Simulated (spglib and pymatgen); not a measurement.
Space group P4/nmm, origin choice 1 (No. 129); a = 4.156 Å, b = 4.156 Å, c = 9.812 Å, α = 90.00°, β = 90.00°, γ = 90.00°

```tsv
atom	site	symmetry	x	y	z
Sm	2c	4mm	0.0000	0.5000	0.2553
Si	2b	-4m2	0.5000	0.5000	0.5000
Si	2c	4mm	0.5000	0.0000	0.1300
Ir	2a	-4m2	0.0000	0.0000	0.0000
Ir	2c	4mm	0.5000	0.0000	0.3730
```

Problem. How many optical modes are there at Γ, of which symmetry, and which show in IR and Raman spectra?

Solution. Point group 4/mmm, 10 atoms in the primitive cell, 30 modes. Γ = 3A1g + 2B1g + 5Eg + 5A2u + 5Eu. Acoustic: A2u + Eu. IR active: 4A2u + 4Eu. Raman active: 3A1g + 2B1g + 5Eg. Silent: none. (Labels as in phonopy's character tables, standard setting.)

Structure: Materials Project mp-1087538, relaxed with DFT. Analysis: spglib and pymatgen, 0.01 Å.
